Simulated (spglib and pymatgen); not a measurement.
## LaMg$_{2}$Ni$_{9}$: one structure

The cell below is in an arbitrary setting: basis, origin, orientation and order of atoms are not standard.

```
CELL_PARAMETERS angstrom
      0.00000     2.80831    -7.83535
     -2.43207    -4.21247     0.00000
      0.00000     2.80831    15.67069
ATOMIC_POSITIONS crystal
  La 0.91066 0.61181 0.09886
  Mg 0.05562 0.61181 0.95390
  Mg 0.76570 0.61181 0.24382
  Ni 0.41066 0.61181 0.59886
  Ni 0.99319 0.10750 0.51202
  Ni 0.82813 0.11612 0.68570
  Ni 0.99319 0.61181 0.51202
  Ni 0.82813 0.61181 0.68570
  Ni 0.00181 0.11612 0.01633
  Ni 0.81951 0.10750 0.18139
  Ni 0.57706 0.61181 0.43246
  Ni 0.24425 0.61181 0.76527
```

Reduce this cell to its standard setting and name the space group.

Trigonal, point group -3m, Pearson symbol hR12; the primitive cell holds 12 atoms. Sites, in one of the equivalent choices of origin:

Space group R-3m, hexagonal axes (No. 166); a = b = 4.8641 Å, c = 23.5060 Å, α = β = 90.00°, γ = 120.00°

```
atom  site  symmetry       x       y       z
----  ----  --------  ------  ------  ------
La      3a       -3m  0.0000  0.0000  0.0000
Mg      6c        3m  0.0000  0.0000  0.1450
Ni     18h        .m  0.5014  0.0029  0.0854
Ni      6c        3m  0.0000  0.0000  0.3336
Ni      3b       -3m  0.0000  0.0000  0.5000
```

The structure is the DFT-relaxed one (GGA, GGA+U or r2SCAN) of Materials Project entry mp-5134. By spglib and pymatgen, symprec 0.01 Å.
